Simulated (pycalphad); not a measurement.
Computed with pycalphad from the COST 507 light-alloy database (1999), at 1 atm. The data set is of 1999 and partly superseded. Phase fractions are per mole of atoms. Diffusion is slow at the low end, where real alloys seldom reach equilibrium.

Question: Give the equilibrium state of Mg-22.12Cu-65.91Al (wt.%) at 350 K.

Answer: fcc, fraction 0.493, with <0.01 Cu, 99.82 Al wt.%; SPHASE, fraction 0.353, with 44.8 Cu, 38.1 Al wt.%; TAU, fraction 0.154, with 24.2 Cu, 44.1 Al wt.%.

Question: Give the equilibrium state of Mg-22.12Cu-65.91Al (wt.%) at 700 K.

Answer: fcc, fraction 0.586, with 1.0 Cu, 91.8 Al wt.%; SPHASE, fraction 0.414, with 44.8 Cu, 38.1 Al wt.%.

Database names, with the compositions (at.%) that they take in these runs: SPHASE: Al 50 Mg 25 Cu 25; TAU: Al 49-52 Mg 39 Cu 9-11.
